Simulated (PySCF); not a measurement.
Gas-phase reaction: 4 HCHO (formaldehyde) + C4H8 (isobutene) ⇌ 4 CH3CHO (ethanal)

Method: PySCF energies plus ideal-gas RRHO corrections (1 bar). The comparison is the NASA 1993 polynomial table, which mixes measured and estimated data. † marks an energy on the PBE0/def2-TZVP geometry and frequencies. MP2 freezes the core. All species are closed-shell singlets. B3LYP is the form with VWN-RPA correlation. MP2 isn't extrapolated to the basis-set limit; its ΔH°(298 K) is -211.7 kJ in def2-SVP and -210.7 kJ in def2-TZVPP. The harmonic model lacks anharmonicity and excited electronic states, which grow with temperature; levels with a mode under 35 cm⁻¹ are left out. Internal rotation in C4H8 (isobutene), CH3CHO (ethanal) is treated as a harmonic vibration of one conformer, which makes the entropy rough.

ΔH° and ΔS° at 298 K: table -213 kJ, -112 J/K; B3LYP/def2-TZVP† -211 kJ, -116 J/K; HF/def2-TZVP† -201 kJ, -116 J/K; M06-2X/def2-TZVP† -218 kJ, -116 J/K; MP2/def2-SVP† -212 kJ, -116 J/K.

Question: With the heat capacities included, give log10 K at 600, 1000, 1600, 1800, 2500 K for each.

Answer: 
```tsv
T (K)	table	B3LYP/def2-TZVP†	HF/def2-TZVP†	M06-2X/def2-TZVP†	MP2/def2-SVP†
600	12.7	12.4	11.4	12.9	12.4
1000	5.3	5.1	4.6	5.5	5.1
1600	1.2	1.2	0.8	1.4	1.2
1800	0.4	0.5	0.2	0.7	0.5
2500	-1.2	-1.0	-1.3	-0.9	-1.0
```
Ten kJ in ΔG° is worth 0.87 decades in K at 600 K and 0.21 at 2500 K. Holding ΔH° and ΔS° at their 298 K values would give -1.4 (table), -1.6 (B3LYP/def2-TZVP†), -1.8 (HF/def2-TZVP†) at 2500 K.
